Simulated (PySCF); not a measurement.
Gas-phase reaction: CH3SiH2 + C3H6 (propylene) ⇌ CH3SiH + C3H7 (i-propyl)

Method: PySCF energies (xtb for GFN2) plus ideal-gas RRHO corrections (1 bar). † marks an energy on the PBE0/def2-TZVP geometry and frequencies; other levels use their own. MP2 freezes the core. 6-31G* has spherical d functions here. Open shells (unrestricted): CH3SiH2 (multiplicity 2), C3H7 (i-propyl) (multiplicity 2); the rest are closed-shell singlets. GFN2 has no spin-polarisation term. B3LYP is the form with VWN-RPA correlation. CH3SiH2, CH3SiH: computed as isolated molecules; such fragments, hydroxides, amides, oligomers or adducts are transient or little studied in the gas. MP2 isn't extrapolated to the basis-set limit; its ΔH°(298 K) is 144.8 kJ in def2-SVP and 151.1 kJ in def2-TZVPP. The harmonic model lacks anharmonicity and excited electronic states, which grow with temperature; levels with a mode under 35 cm⁻¹ are left out. Internal rotation in CH3SiH2, C3H6 (propylene), CH3SiH, C3H7 (i-propyl) is treated as a harmonic vibration of one conformer, which makes the entropy rough.

```json
[
 {"level": "B3LYP/6-31G*", "ΔE electronic, kJ": "121", "ΔH°(298 K), kJ": "121", "ΔS°(298 K), J/K": "19", "ΔG°(600 K), kJ": "109"},
 {"level": "GFN2-xTB", "ΔE electronic, kJ": "127", "ΔH°(298 K), kJ": "127", "ΔS°(298 K), J/K": "22", "ΔG°(600 K), kJ": "114"},
 {"level": "MP2/def2-SVP†", "ΔE electronic, kJ": "146", "ΔH°(298 K), kJ": "145", "ΔS°(298 K), J/K": "23", "ΔG°(600 K), kJ": "131"},
 {"level": "PBE/def2-SVP", "ΔE electronic, kJ": "130", "ΔH°(298 K), kJ": "129", "ΔS°(298 K), J/K": "23", "ΔG°(600 K), kJ": "115"},
 {"level": "PBE/def2-TZVP†", "ΔE electronic, kJ": "134", "ΔH°(298 K), kJ": "133", "ΔS°(298 K), J/K": "23", "ΔG°(600 K), kJ": "119"},
 {"level": "PBE0/def2-QZVP†", "ΔE electronic, kJ": "131", "ΔH°(298 K), kJ": "130", "ΔS°(298 K), J/K": "23", "ΔG°(600 K), kJ": "116"},
 {"level": "r2SCAN/def2-TZVP†", "ΔE electronic, kJ": "138", "ΔH°(298 K), kJ": "137", "ΔS°(298 K), J/K": "23", "ΔG°(600 K), kJ": "123"}
]
```
ΔH° is lowest at B3LYP/6-31G* and highest at MP2/def2-SVP†. No reference value is set beside these.
